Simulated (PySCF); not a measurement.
Gas-phase reaction: B3N3Cl3H3 + 3 HCl → borazine + 3 Cl2

Method: PySCF energies plus ideal-gas RRHO corrections (1 bar). † marks an energy on the PBE0/def2-TZVP geometry and frequencies; other levels use their own. CCSD(T) freezes the core. 6-31G* has spherical d functions here. All species are closed-shell singlets. B3LYP is the form with VWN-RPA correlation. CCSD(T) isn't extrapolated to the basis-set limit. The harmonic model lacks anharmonicity and excited electronic states, which grow with temperature; levels with a mode under 35 cm⁻¹ are left out. Soft modes under 120 cm⁻¹ make the harmonic entropy rough for B3N3Cl3H3.

| level | ΔE electronic, kJ | ΔH°(298 K), kJ | ΔS°(298 K), J/K | ΔG°(2500 K), kJ |
|---|---|---|---|---|
| B3LYP/6-31G* | 743 | 753 | 16 | 752 |
| BLYP/def2-TZVP† | 684 | 693 | 14 | 698 |
| CCSD(T)/def2-SVP† | 861 | 870 | 14 | 875 |
| PBE/def2-SVP | 787 | 795 | 16 | 791 |
| ωB97M-V/def2-TZVP† | 762 | 771 | 14 | 776 |
ΔH° is lowest at BLYP/def2-TZVP† and highest at CCSD(T)/def2-SVP†. No reference value is set beside these.
